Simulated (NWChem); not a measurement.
Two isomers of C3H5BFN, each optimised at PBE0/def2-SVP with NWChem. Flexible species stand in one conformer each, which need not be the lowest. 

A: NB1C=C[C@@H]1F
B: CB1C=N[C@@H]1F

### Question
Which is lower in energy, by how much, and how do their other properties compare?

### Answer
A is lower by 35.6 kcal/mol in electronic energy; with zero-point energies, B − A = 34.1 kcal/mol.
|  | A | B |
|---|---|---|
| highest occupied level (eV) | -7.43 | -7.32 |
| orbital gap (eV) | 7.10 | 5.90 |
| dipole (D) | 2.21 | 2.58 |
| highest harmonic frequency (cm⁻¹) | 3741 | 3205 |
| zero-point energy (kcal/mol) | 52.2 | 50.6 |
